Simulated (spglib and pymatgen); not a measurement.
Simulated powder pattern, Cu Kα, λ = 1.54184 Å (kinematic, ideal powder, no thermal factors, no anomalous dispersion; the 14 strongest lines at most, above 1 %, up to 2θ = 90°):

```csv
2θ (°),I/Imax (%)
19.38,4.3
22.41,1.2
31.90,100
37.60,1.8
39.34,4.2
45.74,35
56.85,38
66.68,20
75.83,16
84.62,6.8
```

Problem. To which candidate does the pattern belong?
A. Sr4MnRuO8, Cmmm (No. 65), a = 5.6567 Å, b = 12.4887 Å, c = 5.6563 Å, α = β = γ = 90.00°
B. Sr2GdRuO6, I4/m (No. 87), a = b = 5.8349 Å, c = 8.4444 Å, α = β = γ = 90.00°
C. Sr2NiRuO6, Fm-3m (No. 225), a = b = c = 7.9346 Å, α = β = γ = 90.00°
D. Sr2NiTeO6, I4/m (No. 87), a = b = 5.6139 Å, c = 8.1428 Å, α = β = γ = 90.00°

Solution. C, Sr2NiRuO6, Fm-3m (No. 225), a = b = c = 7.9346 Å, α = β = γ = 90.00°

Other candidates: Sr4MnRuO8, DFT-relaxed, Materials Project mp-1218516; Sr2GdRuO6, DFT-relaxed, Materials Project mp-1079192; Sr2NiTeO6, DFT-relaxed, Materials Project mp-1205327.

Structure: Materials Project mp-1078758, relaxed with DFT. (spglib and pymatgen; tolerance 0.01 Å.)
